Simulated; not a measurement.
# 2H-YI2 monolayer in a perpendicular field, part 3 of 3

Aim: how the 2H-YI2 monolayer screens a field along its normal, and what the field does to its bands. A positive field points along +c.

Plane-wave DFT, PBE-D3(BJ), built-in PAW.

So far, gap along the path (eV): step 3 (single point, field 0) 0.138; step 4 (field 0.1 V/Å) 0.138.

## 5. Single point, field -0.1 V/Å

The input, input.yaml:

```yaml
crystal:
  lattice:
    - [4.0387968552, 0.0, 0.0]
    - [-2.0193984276, 3.4977006774, 0.0]
    - [0.0, 0.0, 22.0564719285]
  atoms:
    - { symbol: I, position: [0.3333333333, 0.6666666667, 0.4080434998], spin: 0.01 }
    - { symbol: "Y", position: [0.0, 0.0, 0.5], spin: 0.39 }
    - { symbol: I, position: [0.3333333333, 0.6666666667, 0.5919565002], spin: 0.01 }
magnetization:
  spin_polarized: true
kpoints:
  mp_grid: { grid: [12, 12, 1] }
  band_path:
    path: [[0, 0, 0], [0.5, 0, 0], [0.33333333, 0.33333333, 0], [0, 0, 0]]
    npoints: 16
hamiltonian:
  xc: pbe
  dispersion: d3bj
scf:
  occupations: { method: fermi_dirac, width: 0.02585 }
  convergence: { dr2_threshold: 1.0e-10 }
efield:
  axis: 3
  dipole_correction: true
  ramp_position: 0.97
  ramp_width: 0.06
  amplitude: -0.1
output:
  write_potential: true
  write_density: true
  volumetric_format: npy
```

Command:

```sh
$ dft run input.yaml --threads 4 --pin off --max-ram 6144MiB --backend cpu --events-out ev --progress --plain --runs-dir out
```

Numbers of over 12 decimals in the logs are rounded to 6 here.

Log:

```text
[...]
Crystal: 3 atoms, lattice volume = 311.581 Å³
Basis set: ecut = 420 eV, 6097 PW (Γ)
Bands: 28, of which v1, the nominal top of the filled ones, is band 23 counted from 1 (22 counted from 0)
Symmetry: 6 space group operations
k-points: 19 of 144 (time reversal used)
[...]
Starting moments: Σ|m| = 0.41 μB on 3 of 3 sites
[...]
k-point 1 ↑: bands = [... 19 lower, -2.3395, -2.2357, -2.1123, 0.5525, 1.9184, 2.0488, 2.5195, 2.5499, ... 1 higher]
  k-point 2 ↑: bands = [... 19 lower, -2.6814, -2.3749, -2.3061, 0.4205, 1.8413, 2.1800, 2.5072, 2.9376, ... 1 higher]
  k-point 18 ↓: bands = [... 19 lower, -3.7851, -3.6382, -2.9214, 1.8053, 3.0604, 3.1493, 3.6707, 4.2079, ... 1 higher]
[key lines of the parts left out:]
SCF converged after 14 iterations
Magnetization: 0.9968 μB (22.9984 up, 22.0016 down)
Free energy (F): -18879.120130 eV
Fermi energy:    0.722570 eV
Dipole field:    D = -0.027431 V/Å  (p = -0.047233 e·Å, saw-weighted, corrected)
```

It took 9.9 s on 4 threads of INTEL XEON PLATINUM 8581C at 2.30GHz (Emerald Rapids), shared host; peak memory 0.86 GiB; 38 s of CPU time.

The dipole is -0.0472 e·Å, and the gap 0.138 eV.

## 6. Response, atoms held

This step: plane-wave DFT, PBE-D3(BJ), built-in PAW; response to a field along the normal, atoms held.

The dipoles give the slope, and the difference of two potentials shows where the field is screened.

This step gave:

```
equivalent conductor thickness p/(ε₀AE) : 6.050 Å
distance between the outer atoms        : 4.056 Å
```

Table of dipole of the cell by applied field:

| applied field (V/Å) | dipole of the cell (e·Å) |
| --- | --- |
| -0.1000 | -0.0472 |
| 0.0000 | -2.9e-7 |
| 0.1000 | 0.0472 |

The total moment stays at 0.997 μB for applied field from -0.1 to 0.1 V/Å.

Local field over the applied field, running mean. From the potentials at -0.1 and 0.1 V/Å; running mean over 2.5 Å. Table of local field over applied field by z:

z (Å), local field over applied field and a bar from the least value:
```
     4.12      0.999 ##############################
     4.56      0.998 ##############################
     4.85      0.996 ##############################
     5.29      0.989 ##############################
     5.59      0.981 #############################
     6.03      0.954 ############################
     6.32      0.921 ###########################
     6.76      0.836 #########################
     7.06      0.755 ######################
     7.50      0.612 #################
     7.79      0.509 ##############
     8.23      0.356 ########
     8.53      0.264 #####
     8.97      0.160 ##
     9.41      0.114 
     9.70      0.108 
    10.15      0.117 
    10.44      0.130 #
    10.88      0.143 #
    11.18      0.143 #
    11.62      0.130 #
    11.91      0.117 
    12.35      0.108 
    12.65      0.114 
    13.09      0.160 ##
    13.53      0.264 #####
    13.82      0.356 ########
    14.26      0.509 ##############
    14.56      0.612 #################
    15.00      0.755 ######################
    15.29      0.836 #########################
    15.73      0.921 ###########################
    16.03      0.954 ############################
    16.47      0.981 #############################
    16.76      0.989 ##############################
    17.20      0.996 ##############################
    17.50      0.998 ##############################
    17.94      0.999 ##############################
```

Electrons, planar mean, per unit field. The induced electron density by z:

z (Å), induced electron density (e/Å³ per V/Å) and a bar from the least value:
```
     4.12    0.00000 ###############
     4.56    0.00001 ###############
     4.85    0.00002 ###############
     5.29    0.00005 ###############
     5.59    0.00009 ###############
     6.03    0.00022 ################
     6.32    0.00039 #################
     6.76    0.00089 ###################
     7.06    0.00149 ######################
     7.50    0.00278 ###########################
     7.79    0.00344 ##############################
     8.23    0.00250 ##########################
     8.53    0.00135 #####################
     8.97    0.00088 ###################
     9.41    0.00005 ###############
     9.70   -0.00032 ##############
    10.15   -0.00117 ##########
    10.44   -0.00062 ############
    10.88    0.00004 ###############
    11.18   -0.00004 ###############
    11.62    0.00062 ##################
    11.91    0.00117 ####################
    12.35    0.00032 ################
    12.65   -0.00005 ###############
    13.09   -0.00088 ###########
    13.53   -0.00135 #########
    13.82   -0.00250 ####
    14.26   -0.00344 
    14.56   -0.00278 ###
    15.00   -0.00149 ########
    15.29   -0.00089 ###########
    15.73   -0.00039 #############
    16.03   -0.00022 ##############
    16.47   -0.00009 ###############
    16.76   -0.00005 ###############
    17.20   -0.00002 ###############
    17.50   -0.00001 ###############
    17.94    0.00000 ###############
```

By hand: between -0.1 and 0.1 V/Å the dipole changes by 0.09447 e·Å, a slope of 0.4723 e·Å²/V. A perfect conductor of thickness t has p = ε₀AEt, so t = 180.95 × 0.4723 / 14.127 = 6.05 Å (e/ε₀ = 180.95 V·Å, A in Å²).

The induced dipole is that of a conductor 6.05 Å thick.

## 7. Outcome

```json
{"gap without field": "0.138 eV", "ionisation energy, upper face": "3.67 eV", "electron affinity, upper face": "3.53 eV", "equivalent conductor thickness, atoms held": "6.05 Å"}
```

**Reading.** The induced dipole equals that of a perfect conductor 6.05 Å thick, while the outer atoms lie 4.06 Å apart; an out-of-plane ε follows only once a thickness t is chosen, by 1 − 1/ε = 6.05 Å / t. The gap stays within 0.01 eV of 0.14 eV over the fields run, up to 0.1 V/Å in size. Semilocal functionals give gaps that are too small, and excitons are not included. The magnetic order is the one reached from the typed start; other orders were not compared. Spin-orbit coupling is left out, which matters for the bands of elements this heavy.

[Logs are printed without paths, hosts, clocks, repeated set-up lines and the standing remarks that a program may print on its own settings, such as how far it seeks lower states.]

[Hosts, paths, dates, database ids (printed as entryN), source tags and the programs' standing remarks are cut or masked in the printed files.]

[Maps of the electrostatic potential energy from the program leave out the sawtooth potential of an applied field or a dipole correction, so their vacuum need not be flat; planar profiles and work functions include it.]
